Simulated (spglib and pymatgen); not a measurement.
An unreduced description of a crystal follows.

```cif
data_Ni4O8Sr
_chemical_formula_sum 'Ni4 O8 Sr1'
_space_group_name_H-M_alt 'P 1'
_space_group_IT_number 1
_cell_length_a 12.41413
_cell_length_b 5.72523
_cell_length_c 6.83537
_cell_angle_alpha 90.000
_cell_angle_beta 24.758
_cell_angle_gamma 103.332
loop_
_space_group_symop_operation_xyz
  'x, y, z'
loop_
_atom_site_label
_atom_site_type_symbol
_atom_site_fract_x
_atom_site_fract_y
_atom_site_fract_z
_atom_site_occupancy
Ni1 Ni 0.65803 0.63933 0.10764 1
Ni2 Ni 0.15803 0.13933 0.10764 1
Ni3 Ni 0.65803 0.13933 0.10764 1
Ni4 Ni 0.15803 0.63933 0.10764 1
O1 O 0.69183 0.40623 0.87264 1
O2 O 0.62423 0.87243 0.34264 1
O3 O 0.09233 0.87243 0.40644 1
O4 O 0.09233 0.34053 0.40644 1
O5 O 0.59850 0.35957 0.38741 1
O6 O 0.22373 0.40623 0.80884 1
O7 O 0.22373 0.93813 0.80884 1
O8 O 0.71757 0.91910 0.82787 1
Sr1 Sr 0.15803 0.13933 0.60764 1
```

Question: Determine the space group and list the independent atoms.

Answer: Trigonal, point group -3m, Pearson symbol hR13; the primitive cell holds 13 atoms. Sites, in one of the equivalent choices of origin:

Space group R-3m, hexagonal axes (No. 166); a = b = 5.7252 Å, c = 17.9490 Å, α = β = 90.00°, γ = 120.00°

```json
[
 {"atom": "Sr", "site": "3b", "symmetry": "-3m", "x": "0.0000", "y": "0.0000", "z": "0.5000"},
 {"atom": "Ni", "site": "9e", "symmetry": ".2/m", "x": "0.0000", "y": "0.5000", "z": "0.0000"},
 {"atom": "Ni", "site": "3a", "symmetry": "-3m", "x": "0.0000", "y": "0.0000", "z": "0.0000"},
 {"atom": "O", "site": "6c", "symmetry": "3m", "x": "0.0000", "y": "0.0000", "z": "0.2798"},
 {"atom": "O", "site": "18h", "symmetry": ".m", "x": "0.1773", "y": "0.3546", "z": "0.0558"}
]
```

Coordinates from mp-18898 of the Materials Project (computed, not measured). (spglib and pymatgen; tolerance 0.01 Å.)
